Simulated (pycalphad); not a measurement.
An equivalent pycalphad script:

```python
from pycalphad import Database, equilibrium, calculate, variables as v
import numpy as np
db = Database('COST507.tdb')
comps = ['MG', 'ZN', 'CR', 'VA']
phases = ['BCC_A2', 'CRZN13', 'CRZN17', 'HCP_A3', 'HCP_ZN', 'LAVES_C14', 'LIQUID', 'MG2ZN11', 'MG2ZN3', 'MG7ZN3', 'MGZN', 'MGZN2']
eq = equilibrium(db, comps, phases, {v.X('ZN'): 0.0335, v.X('CR'): 0.2337, v.T: np.arange(1450, 349, -20), v.P: 101325, v.N: 1}, output=['HM', 'SM'])
```

All values are pycalphad results on the COST 507 light-alloy database (1999) (1 atm), not direct measurements. No gas phase is included, though pure Mg and Zn would boil below 1450 K. These are 1990s assessments: newer ones move some temperatures and phases. Not assessed as a whole: an extrapolation from subsystems, which can miss ternary compounds. Phase fractions are per mole of atoms.

Results at three of the temperatures:

```
T = 1330.00 K, P = 101325 Pa, N = 1 mol of atoms
G = -72180 J/mol, H = 37294 J/mol, S = 82.31 J/(mol K)  (SER reference)
chemical potentials (J/mol): Mg -74384, Zn -130932, Cr -56847
phase             fraction      x(Mg)      x(Zn)      x(Cr)
LIQUID              0.7665     0.9560     0.0437   0.000315
BCC_A2              0.2335   4.37e-05   8.31e-07     1.0000
```

```
T = 1110.00 K, P = 101325 Pa, N = 1 mol of atoms
G = -54738 J/mol, H = 29712 J/mol, S = 76.08 J/(mol K)  (SER reference)
chemical potentials (J/mol): Mg -56098, Zn -106520, Cr -43052
phase             fraction      x(Mg)      x(Zn)      x(Cr)
LIQUID              0.7663     0.9562     0.0437   4.79e-05
BCC_A2              0.2337   4.83e-05   6.56e-07     1.0000
```

```
T = 1010.00 K, P = 101325 Pa, N = 1 mol of atoms
G = -47289 J/mol, H = 26295 J/mol, S = 72.86 J/(mol K)  (SER reference)
chemical potentials (J/mol): Mg -48265, Zn -95908, Cr -37257
phase             fraction      x(Mg)      x(Zn)      x(Cr)
LIQUID              0.7663     0.9563     0.0437   1.55e-05
BCC_A2              0.2337   5.12e-05   5.66e-07     0.9999
```

Changes of the phase set, refined by bisection:

| T (K) | phases above | phases below |
|---|---|---|
| 887.8 | BCC_A2 + LIQUID | BCC_A2 + HCP_A3 + LIQUID |
| 614.2 | BCC_A2 + HCP_A3 + LIQUID | BCC_A2 + HCP_A3 + MG7ZN3 |
| 595 ± 5 | BCC_A2 + HCP_A3 + MG7ZN3 | BCC_A2 + HCP_A3 + MGZN |

Database names, with the compositions (at.%) that they take in these runs: MG7ZN3: Mg 72 Zn 28; MGZN: Zn 52 Mg 48. BCC_A2 is bcc; HCP_A3 is hcp.
